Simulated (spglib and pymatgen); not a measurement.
KH3O2: a form to analyse

This cell was written in a non-standard basis with a shifted origin.

```xyz
24
Lattice="-8.0097 1.2680 -0.2328 -6.8365 -3.1418 8.3459 2.9361 5.5119 -4.7977" Properties=species:S:1:pos:R:3 pbc="T T T"
H     -6.9511     4.3789    -0.7730
H     -2.4224     4.2742    -1.3156
H     -2.6407     3.2919    -0.0527
H     -9.0920     0.9091     4.8990
H     -7.1694     3.3966     0.4899
H     -8.9610     0.5538     2.5910
H     -3.5669     1.6051     1.3810
H     -3.0510    -1.0093     3.1769
H     -4.4943     0.4325     1.9915
H     -8.0336     1.7264     1.9806
H     -1.4672     1.9002     1.0280
H    -10.2724    -1.8921     7.4190
K    -11.6353     0.3728     5.9313
K     -6.2191     1.4114     4.0263
K     -7.7290    -1.3558     6.3867
K    -10.2091     3.1176     3.4939
O     -1.7094     4.3854    -2.7146
O    -10.2416     0.2905     3.4678
O     -5.8175    -1.2966     4.3881
O     -7.8824     3.2855     1.8889
O     -2.2863     1.8684     0.5042
O     -4.3999     1.4458     1.9428
O     -8.1280     0.7130     2.0292
O     -6.7104     3.4555    -0.4161
```

Task: Find the space group, the conventional cell and the occupied Wyckoff positions.

Result: Monoclinic, point group 2/m, Pearson symbol mP24; the primitive cell holds 24 atoms. Sites, in one of the equivalent choices of origin:

Space group P2₁/c (No. 14); a = 5.781 Å, b = 5.692 Å, c = 7.875 Å, α = γ = 90.00°, β = 109.79°

```tsv
atom	site	symmetry	x	y	z
K	4e	1	0.3004	0.2551	0.0766
H	4e	1	0.0134	0.4755	0.2532
H	4e	1	0.2293	0.7106	0.1539
H	4e	1	0.7710	0.2031	0.0415
O	4e	1	0.3431	0.7561	0.0852
O	4e	1	0.0555	0.6416	0.2626
```

Structure: Materials Project mp-28263, relaxed with DFT. Analysis: spglib and pymatgen, 0.01 Å.
